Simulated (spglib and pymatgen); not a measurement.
HoSiRu: one structure

This cell was written in a non-standard basis with a shifted origin.

```xyz
12
Lattice="2.9019 6.8486 -7.8162 3.6464 -1.1250 -2.0138 -2.9931 1.4028 -6.2034" Properties=species:S:1:pos:R:3 pbc="T T T"
Ho     1.4402     4.5438    -6.6017
Ho    -0.0782     0.9224    -2.7057
Ho     1.3231     4.6620   -11.5022
Ho    -0.0604     1.4348    -7.5821
Ru    -0.0730     3.9761    -9.0246
Ru     2.8082     1.4306    -7.0080
Ru     2.8364     5.2297    -9.0793
Ru     3.6016     6.6502   -13.1097
Si     1.1622     7.1742   -13.1970
Si     1.6012     2.0315    -4.9069
Si     4.2364     5.1928   -11.1460
Si     2.1734     2.8880    -8.9717
```

Q: Reduce this cell to its standard setting and name the space group.

A: Orthorhombic, point group mmm, Pearson symbol oP12; the primitive cell holds 12 atoms. Sites, in one of the equivalent choices of origin:

Space group Pnma (No. 62); a = 6.9564 Å, b = 4.3148 Å, c = 7.0291 Å, α = 90.00°, β = 90.00°, γ = 90.00°

```tsv
atom	site	symmetry	x	y	z
Ho	4c	.m.	0.0150	0.7500	0.1871
Si	4c	.m.	0.3046	0.2500	0.1067
Ru	4c	.m.	0.1525	0.2500	0.4331
```

The structure is the DFT-relaxed one (GGA, GGA+U or r2SCAN) of Materials Project entry mp-22497. By spglib and pymatgen, symprec 0.01 Å.
